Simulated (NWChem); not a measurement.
System: C$_{3}$H$_{6}$OSi; SMILES [SiH2]1OC(=C)C1

```xyz
11

C      0.1131     2.2005     0.0000
C      0.0005     0.8733     0.0000
C     -1.2282    -0.0289     0.0000
Si     0.0734    -1.3898     0.0000
O      1.0730     0.0006     0.0000
H     -0.7805     2.8252     0.0000
H      1.0968     2.6732     0.0000
H     -1.8583     0.0731     0.8958
H     -1.8583     0.0731    -0.8958
H      0.2378    -2.2309     1.2183
H      0.2378    -2.2309    -1.2183
```
Atoms are numbered in this order, from 1.

Program: NWChem. Structure relaxed at the PBE0/def2-SVP level. Hybrids' shares of exact exchange are those that their runs print; pure functionals count as 0. The functionals differ in more than this share.

| row | share of exact exchange | orbital gap (eV) |
|---|---|---|
| PBE/def2-TZVP | 0.00 | 4.14 |
| BLYP/def2-TZVP | 0.00 | 4.12 |
| B3LYP/def2-TZVP | 0.20 | 5.73 |
| PW6B95/def2-TZVP | 0.28 | withheld |
| Hartree-Fock/def2-TZVP | 1.00 | 11.72 |

Fit a straight line of the last column on the one before it, predict the withheld value, and compare with the run.


1. Means of the 4 shown rows: x = 0.300, y = 6.428. Slope Σ(x − x̄)(y − ȳ)/Σ(x − x̄)² = 5.153/0.6800 = 7.578; intercept 4.154.
2. The shown rows scatter about the line by 0.036 (root mean square); the largest residual is +0.06, at B3LYP/def2-TZVP.
3. At x = 0.28 (PW6B95/def2-TZVP; inside the shown range) the line gives 6.28.
4. The run gives 6.27, -0.01 from the line, 0.3 times the scatter.
